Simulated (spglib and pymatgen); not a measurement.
**LaCo$_{5}$ in P6/mmm**

Space group P6/mmm (No. 191); a = b = 5.023 Å, c = 3.960 Å, α = β = 90.00°, γ = 120.00°

```tsv
atom	site	symmetry	x	y	z
La	1a	6/mmm	0.0000	0.0000	0.0000
Co	2c	-6m2	0.3333	0.6667	0.0000
Co	3g	mmm	0.5000	0.5000	0.5000
```

### Question
Describe the stacking of atomic layers parallel to (110) and the surface mesh of an ideal cut.

### Answer
Surface mesh 3.960 Å × 8.700 Å, angle 90.0°, area 34.45 Å². The stacking repeats (up to a lateral shift) every 2.511 Å. Layers (atoms within 0.1 Å grouped), per mesh:

| layer | height (Å) | atoms | gap to next (Å) |
|---|---|---|---|
| 1 | 0.00 | Co2 | 1.26 |
| 2 | 1.26 | Co3 La | 1.26 |

Structure: Materials Project mp-1731, relaxed with DFT. (spglib and pymatgen; tolerance 0.01 Å.)
